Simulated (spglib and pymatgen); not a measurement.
# K₂H₂C₂O₅ in C2/c

Space group C2/c (No. 15); a = 9.339 Å, b = 6.308 Å, c = 10.799 Å, α = 90.00°, β = 110.03°, γ = 90.00°

| atom | site | symmetry | x | y | z |
|---|---|---|---|---|---|
| K | 8f | 1 | 0.3687 | 0.3316 | 0.3687 |
| H | 8f | 1 | 0.0365 | 0.4025 | 0.1933 |
| C | 8f | 1 | 0.2342 | 0.3242 | 0.0525 |
| O | 8f | 1 | 0.1253 | 0.2686 | 0.0914 |
| O | 8f | 1 | 0.3189 | 0.4850 | 0.0915 |
| O | 4e | 2 | 0.0000 | 0.4971 | 0.2500 |

Question: How many optical modes are there at Γ, of which symmetry, and which show in IR and Raman spectra?

Answer: Point group 2/m, 22 atoms in the primitive cell, 66 modes. Γ = 16Ag + 17Bg + 16Au + 17Bu. Acoustic: Au + 2Bu. IR active: 15Au + 15Bu. Raman active: 16Ag + 17Bg. Silent: none. (Labels as in phonopy's character tables, standard setting.)

The structure is the DFT-relaxed one (GGA, GGA+U or r2SCAN) of Materials Project entry mp-1190598. Worked out with spglib and pymatgen to 0.01 Å.
